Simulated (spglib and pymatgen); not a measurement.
**Ho(FeB)₂ structure problem**

A powder of Ho(FeB)2 is tetragonal.

Simulated powder pattern, Cu Kα1, λ = 1.54056 Å (kinematic, ideal powder, no thermal factors, no anomalous dispersion; the 18 strongest lines at most, above 1 %, up to 2θ = 90°):

| 2θ (°) | I/Imax (%) |
|---|---|
| 18.40 | 4.1 |
| 27.38 | 85 |
| 36.72 | 3.4 |
| 37.29 | 30 |
| 38.21 | 48 |
| 41.37 | 100 |
| 52.91 | 26 |
| 54.45 | 17 |
| 60.59 | 20 |
| 66.51 | 21 |
| 67.12 | 18 |
| 70.03 | 19 |
| 74.05 | 5.7 |
| 78.11 | 7.9 |
| 79.37 | 12 |
| 79.49 | 3.8 |
| 84.60 | 3.9 |
| 89.90 | 9.4 |

**Question.** What lattice and cell parameters give these lines?

**Answer.** Centring I, a = 3.4580 Å, b = 3.4580 Å, c = 9.6378 Å, α = 90.00°, β = 90.00°, γ = 90.00°. Lines: 18.40° (002), 27.38° (101), 36.72° (110), 37.29° (004), 38.21° (103), 41.37° (112), 52.91° (200), 54.45° (105), 60.59° (211), 66.51° (204), 67.12° (213), 70.03° (116), 74.05° (107), 78.11° (220), 79.37° (215), 79.49° (008), 84.60° (301), 89.90° (224). The structure behind the pattern has space group I4/mmm (No. 139); the lines alone need not fix it.

Coordinates from mp-571500 of the Materials Project (computed, not measured). Analysis: spglib and pymatgen, 0.01 Å.
